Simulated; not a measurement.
```cif
data_Al4P4
_chemical_formula_sum 'Al4 P4'
_space_group_name_H-M_alt 'Fm-3m'
_space_group_IT_number 225
_space_group_name_Hall '-F 4 2 3'
_cell_length_a 5.06878
_cell_length_b 5.06878
_cell_length_c 5.06878
_cell_angle_alpha 90.000
_cell_angle_beta 90.000
_cell_angle_gamma 90.000
loop_
_atom_site_label
_atom_site_type_symbol
_atom_site_symmetry_multiplicity
_atom_site_Wyckoff_symbol
_atom_site_fract_x
_atom_site_fract_y
_atom_site_fract_z
_atom_site_occupancy
Al1 Al 4 b 0.50000 0.50000 0.50000 1
P1 P 4 a 0.00000 0.00000 0.00000 1
```

Which lines does a powder of this crystal give with neutron radiation (λ = 1.5401 Å)?

Simulated powder pattern, neutron, λ = 1.5401 Å (kinematic, ideal powder, no thermal factors, coherent scattering alone; the 30 strongest lines at most, above 1 %, up to 2θ = 90°):

```json
[
 {"2θ (°)": "30.51", "d (Å)": "2.926", "I/Imax (%)": "6.4", "hkl": "(111)"},
 {"2θ (°)": "35.38", "d (Å)": "2.534", "I/Imax (%)": "95", "hkl": "(200)"},
 {"2θ (°)": "50.90", "d (Å)": "1.792", "I/Imax (%)": "100", "hkl": "(220)"},
 {"2θ (°)": "60.51", "d (Å)": "1.528", "I/Imax (%)": "5.8", "hkl": "(311)"},
 {"2θ (°)": "63.51", "d (Å)": "1.463", "I/Imax (%)": "47", "hkl": "(222)"},
 {"2θ (°)": "74.84", "d (Å)": "1.267", "I/Imax (%)": "28", "hkl": "(400)"},
 {"2θ (°)": "82.94", "d (Å)": "1.163", "I/Imax (%)": "3.9", "hkl": "(331)"},
 {"2θ (°)": "85.59", "d (Å)": "1.133", "I/Imax (%)": "98", "hkl": "(420)"}
]
```

Relaxed structure: PBE, not spin-polarised, no dispersion term. These elements were put into this structure type; it need not be a real phase. By spglib and pymatgen, symprec 0.01 Å.
